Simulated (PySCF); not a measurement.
Gas-phase reaction: 2 WF₅OH + 2 O₃ → W₂O₆ + 5 F₂ + H₂O₂

Energies from PySCF, thermal terms from the rigid-rotor harmonic-oscillator model, ideal gas at 1 bar. † marks an energy on the PBE0/def2-TZVP geometry and frequencies; other levels use their own. All species are closed-shell singlets. W: scalar-relativistic def2 core potential, no spin-orbit coupling. WF₅OH, W₂O₆: computed as isolated molecules; such fragments, hydroxides, amides, oligomers or adducts are transient or little studied in the gas. Strong static correlation: O₃.

LDA/def2-TZVP† gives ΔH°(298 K) = 2090 kJ.

**Question.** What do PBE0/def2-TZVP, HF/def2-TZVP†, PBE/def2-TZVP† give?

**Answer.** PBE0/def2-TZVP: 1845 kJ; HF/def2-TZVP†: 1774 kJ; PBE/def2-TZVP†: 1869 kJ. For scale, ΔH°(298 K) is 2090 kJ at this level, 1831 kJ at ωB97M-V/def2-TZVP†, and runs from 1774 to 2825 kJ over the 17 levels computed.
